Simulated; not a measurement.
DFT, PBE, plane waves, the program's default PAW files: W(110) slab of 6 layers, 1x1, S adatom, atoms displaced (W6S), unrelaxed, 7 atoms. Basis and mesh were picked for this test and aren't claimed converged.

- cell = 3.17, 2.74, 32.79 Å; 90, 90, 54.7°
- distance to the nearest atom = 2.07 to 2.74 Å
- task = single point
- k mesh = 10×10×1
- hamiltonian.xc = pbe
- kind of files = paw
- scf.occupations.method = fermi_dirac
- scf.occupations.width = 0.05 eV
- scf.initial_density.chi_scale = 0.1
- output.forces = true
- binding of workers (--pin) = off
- k-point pools (--kpoint-pools) = 1
- memory maximum (--max-ram) = 8GiB
- accuracy = medium (default)
- basis.precision = auto (default)
- basis.xc_grid = 2 (default)
- scf.eigensolver.kind = auto (default)
- scf.convergence.dr2_threshold = 1e-07 (default)
- scf.lower_state_search = light (default)
- k-points after symmetry = 52
- bands at the start = 54
- electrons = 90
- plane waves at Γ = 4615
- cutoff (eV) = 420
- FFT grid = 24×20×225
- symmetry operations = 1

Settings of this run: scf.mixing.algorithm = broyden, scf.mixing.preconditioner = auto, scf.mixing.beta = 0.1, scf.algorithm = auto; 4 threads.

```
iteration  dr2 (eV)     Hψ
---------  --------  -----
1            2.86e3  15956
2            2.26e3   3774
3            6.54e1  13505
4            6.06e1   3644
5            8.47e1   4987
6            9.08e1   3198
7            3.04e1   5650
8            1.51e1   5118
9            1.07e0   4702
10          8.77e-1   4262
11          2.51e-1   3666
12          2.40e-1   4436
13          1.73e-2   3703
14          1.41e-2   4024
15          2.33e-3   3810
16          1.59e-3   3867
17          1.16e-3   3527
18          8.55e-5   2903
19          5.02e-5   4884
20          4.95e-6   3880
21          2.79e-6   4670
22          2.16e-6   3612
23          2.02e-6   3899
24          2.19e-7   4096
25          1.54e-7  16469
26          5.03e-8  10577
```

It converged after 26 SCF iterations.

Task: Which change of one setting makes this cycle converge in far fewer steps?

Result: One answer among several that fit: scf.mixing.beta = not set (12 SCF iterations) or scf.mixing.beta = 0.7 (12 SCF iterations) or scf.mixing.beta = 1 (12 SCF iterations) or scf.mixing.beta = 0.3 (14 SCF iterations), all else kept. In that run the program took: scf.mixing.preconditioner LDOS, scf.eigensolver.kind band_cg, --slots 4. The first change moves the result by: energy under 0.001 meV/atom, forces (largest component) 0.20 meV/Å. Counts are of single runs.

Keys are those of the program.
